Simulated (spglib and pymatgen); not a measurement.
Space group P4/nmm, origin choice 1 (No. 129); a = 4.0243 Å, b = 4.0243 Å, c = 6.8434 Å, α = 90.00°, β = 90.00°, γ = 90.00°

```
atom  site  symmetry       x       y       z
----  ----  --------  ------  ------  ------
Ce      2c       4mm  0.0000  0.5000  0.3168
Co      2a      -4m2  0.0000  0.0000  0.0000
Si      2c       4mm  0.5000  0.0000  0.1694
```

List the spots of the zero-order Laue zone for the beam along [001].

one of each Friedel pair, out to 0.99 1/Å (kinematic intensities, thin crystal, no double diffraction; above 0.5 % of the strongest):

| hkl | g (1/Å) | d (Å) | I (%) |
|---|---|---|---|
| 110 | 0.351 | 2.846 | 42 |
| 1 -1 0 | 0.351 | 2.846 | 42 |
| 200 | 0.497 | 2.012 | 100 |
| 020 | 0.497 | 2.012 | 100 |
| 220 | 0.703 | 1.423 | 47 |
| 2 -2 0 | 0.703 | 1.423 | 47 |
| 310 | 0.786 | 1.273 | 6.2 |
| 3 -1 0 | 0.786 | 1.273 | 6.2 |
| 130 | 0.786 | 1.273 | 6.2 |
| 1 -3 0 | 0.786 | 1.273 | 6.2 |
| 400 | 0.994 | 1.006 | 20 |
| 040 | 0.994 | 1.006 | 20 |

Coordinates from mp-1018660 of the Materials Project (computed, not measured). By spglib and pymatgen, symprec 0.01 Å.
